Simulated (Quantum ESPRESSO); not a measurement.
Quantum ESPRESSO 7.5, DFT, PBE, plane waves, SSSP 1.1.2 efficiency PBE: 3C-SiC, atoms displaced (Si8C8), 16 atoms. Basis and mesh were picked for this test and aren't claimed converged.

* **cell**: 6.17, 6.17, 6.17 Å; 60, 60, 60°
* **distance to the nearest atom**: 1.77 to 1.87 Å
* **task**: scf
* **k mesh**: 3×3×3
* **ecutwfc**: 45 Ry
* **ecutrho**: 360 Ry
* **occupations**: fixed
* **conv_thr**: 1.6e-08 Ry
* **tprnfor**: true
* **tstress**: false
* **k-point pools (-nk)**: 8
* **diagonalization**: david (default)
* **mixing_mode**: plain (default)
* **mixing_beta**: 0.7 (default)
* **mixing_ndim**: 8 (default)
* **k-points computed**: 14
* **bands**: 32
* **electrons**: 64
* **G-vectors of the density**: 129045
* **FFT grid**: 72×72×72

Machine A. Machine: one whole node, AMD EPYC (Zen 5), 96 cores on 1 socket, no SMT, 12 L3 cache groups.

Machine B. It runs on a single node (Intel Xeon 6 (Granite Rapids), 96 cores on 1 socket, 2 hardware threads a core, 3 L3 cache groups, 3 NUMA nodes).

Times are wall-clock medians of two to five runs, from launch to exit, with nothing else on the machine. Unless noted, each process is bound to its own block of adjacent cores. The times hold for this build (conda-forge: Open MPI 5.0, OpenMP, OpenBLAS 0.3.34 (pthreads), FFTW, ScaLAPACK, ELPA). Scratch files lie in a memory file system.

On machine A:

```
run       wall time on A
--------  --------------
96 ranks           3.4 s
32 ranks           3.7 s
8 ranks             11 s
64 ranks           2.9 s
16 ranks           6.2 s
48 ranks           3.2 s
24 ranks           4.7 s
```

Problem. Predict the times on machine B.

Solution. 
```tsv
run	A	B	B over A
96 ranks	3.4 s	2.6 s	0.77
32 ranks	3.7 s	4.5 s	1.2
8 ranks	11 s	13 s	1.2
64 ranks	2.9 s	3.0 s	1.0
16 ranks	6.2 s	7.2 s	1.2
48 ranks	3.2 s	3.5 s	1.1
24 ranks	4.7 s	5.5 s	1.2
```

B takes 0.77 to 1.2 times the time of A. The shortest run is 64 ranks on A and 96 ranks on B, though on at least one machine the two are level within 8 % or the scatter of repeats.
